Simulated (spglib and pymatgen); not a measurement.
**CaMg in P4/mmm**

```cif
data_CaMg
_chemical_formula_sum 'Ca1 Mg1'
_space_group_name_H-M_alt 'P4/mmm'
_space_group_IT_number 123
_space_group_name_Hall '-P 4 2'
_cell_length_a 4.02737
_cell_length_b 4.02737
_cell_length_c 3.86162
_cell_angle_alpha 90.000
_cell_angle_beta 90.000
_cell_angle_gamma 90.000
loop_
_atom_site_label
_atom_site_type_symbol
_atom_site_symmetry_multiplicity
_atom_site_Wyckoff_symbol
_atom_site_fract_x
_atom_site_fract_y
_atom_site_fract_z
_atom_site_occupancy
Ca1 Ca 1 b 0.00000 0.00000 0.50000 1
Mg1 Mg 1 c 0.50000 0.50000 0.00000 1
```

**Question.** What layers does a cut along (101) meet, and what is the surface unit cell?

**Answer.** Surface mesh 4.027 Å × 5.580 Å, angle 90.0°, area 22.47 Å². The stacking repeats (up to a lateral shift) every 2.787 Å. Layers (atoms within 0.1 Å grouped), per mesh:

| layer | height (Å) | atoms | gap to next (Å) |
|---|---|---|---|
| 1 | 0.00 | Ca Mg | 2.79 |

The structure is the DFT-relaxed one (GGA, GGA+U or r2SCAN) of Materials Project entry mp-1094998. By spglib and pymatgen, symprec 0.01 Å.
